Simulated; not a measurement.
```
Co2Si
1.0
    3.88825     0.00000     0.00000
   -1.94412     3.36732     0.00000
    0.00000     0.00000     4.89230
Si Co
2 4
Cartesian
  0.00000   2.24488   1.22308
  1.94412   1.12244   3.66923
  0.00000   0.00000   0.00000
  0.00000   0.00000   2.44615
  0.00000   2.24488   3.66923
  1.94412   1.12244   1.22308
```

Task: Give the reciprocal lattice vectors (with 2π) and the volume of the Brillouin zone.

Result: rows in 1/Å:
```
1.6159  0.9330  0.0000
0.0000  1.8659  0.0000
0.0000  0.0000  1.2843
```

Zone volume 3.872 Å⁻³.

Task: Reduce the Γ-centred 12×12×6 Monkhorst–Pack mesh by symmetry and time reversal: how many points are left?

Result: 76 of 864.

The structure was relaxed: PBE, not spin-polarised, no dispersion term. This is a model phase: the elements were set into a structure type, and it need not exist. Analysis: spglib and pymatgen, 0.01 Å.
